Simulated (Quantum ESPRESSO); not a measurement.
## Electric field gradients in Tl$_{2}$InGaF$_{6}$

```
CELL_PARAMETERS angstrom
      0.00000     4.53559     4.53559
      4.53559     0.00000     4.53559
      4.53559     4.53559     0.00000
ATOMIC_POSITIONS crystal
  Tl 0.25000 0.25000 0.25000
  Tl 0.75000 0.75000 0.75000
  In 0.00000 0.00000 0.00000
  Ga 0.50000 0.50000 0.50000
  F  0.28655 0.71345 0.71345
  F  0.71345 0.28655 0.28655
  F  0.71345 0.28655 0.71345
  F  0.28655 0.71345 0.28655
  F  0.71345 0.71345 0.28655
  F  0.28655 0.28655 0.71345
```
Geometry: a computed entry of the Materials Project; it was not checked against measured cells. It is Tl2InGaF6 in Fm-3m; whether this form has been observed was not checked. Stability against distortions was not tested.

Computed: field gradients by the PAW reconstruction of the field gradient on a scalar-relativistic PBE ground state (a modified build of Quantum ESPRESSO, JTH datasets), 22.5 Ha, k-mesh 4×4×4 through Γ.

```csv
site,site symmetry,Vzz (a.u.),η_Q,∣C_Q∣ (MHz)
"Tl (atoms 1, 2)",-43m,0,–,–
In (atom 3),m-3m,0,–,0 (¹¹⁵In)
Ga (atom 4),m-3m,0,–,0 (⁶⁹Ga)
"F (atoms 5, 6, 7, 8, 9, 10)",4mm,0.932,0.00,–
```

Quadrupole moments taken as inputs (sizes, barn, from the tables of PySCF and pymatgen): ¹¹⁵In 0.77, ⁶⁹Ga 0.171.

Principal values are ordered |Vxx| ≤ |Vyy| ≤ |Vzz|, η = (Vxx − Vyy)/Vzz, and C_Q = eQVzz/h is given by its size. Cores are frozen. Against all-electron runs on small test molecules, this scheme's |Vzz| missed by −6 to +4 % (−29 % in KF) on F. Static lattice: thermal averaging is not included.
